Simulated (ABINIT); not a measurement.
# Energy from pressure between two volumes: KBr (I4mm, 2 atoms in the cell)

```yaml
crystal:
  lattice:
    - [0.00000, 3.28350, 3.28350]
    - [3.28350, 0.00000, 3.28350]
    - [3.28350, 3.28350, 0.00000]
  atoms:
    - { symbol: K, position: [0.00761, 0.00761, 0.99239] }
    - { symbol: Br, position: [0.50000, 0.50000, 0.50000] }
```

Level of theory: PBE, norm-conserving pseudopotentials (PseudoDojo nc-sr-05 PBE standard) (plane waves; ABINIT 10.0.3).

Settings: pseudos = [K.upf, Br.upf]; ecut = 89 Ha; occopt = 3; tsmear = 0.01 eV; ngkpt = 3 3 3; nshiftk = 1; shiftk = 0 0 0; potentials = PseudoDojo nc-sr-05 PBE standard; nband = 13; kptopt = 1. This cutoff ends a ladder whose last two steps agree within 1 meV/atom.

The second cell is the first with its lattice scaled by 0.98, at the same fractional positions.

The starting cell has typed, rounded lattice constants, without a prior relaxation at this level. Its lattice was rescaled by up to half a per cent. One atom was moved a little off its site on purpose.

| cell | volume (Å³/atom) | pressure (GPa) | F less the first cell's (meV/atom) |
|---|---|---|---|
| first | 35.4006 | 1.02 | 0.00 |
| second | 33.3188 | 2.28 | ? |

Task: Estimate the energy of the second cell from the pressures, and the bulk modulus between the two volumes.

Result: With P = −dF/dV, the trapezoid gives ΔF ≈ −(P₁ + P₂)/2 · ΔV = −(1.650 GPa) · (-2.0818 Å³) = 21.44 meV/atom (1 eV/Å³ = 160.22 GPa). The modulus at fixed fractional positions is B = −ΔP/Δln V = 21 GPa, a mean over the interval; zero pressure lies outside it, so this is not the modulus at equilibrium. P(V) is curved, so the trapezoid lies high by about |ΔV|³·B·(1 + B′)/(12·V̄²) = 0.41 meV/atom for an assumed B′ = 4, which leaves 21.03 meV/atom. The runs gave 20.98 meV/atom, a miss of 0.05 meV/atom. Cases were kept where this miss is small, so the page shows the method and is no test of it.

Left out of this page: 15 runs of the series outside the window shown, repeating another row's setting, or not comparable.
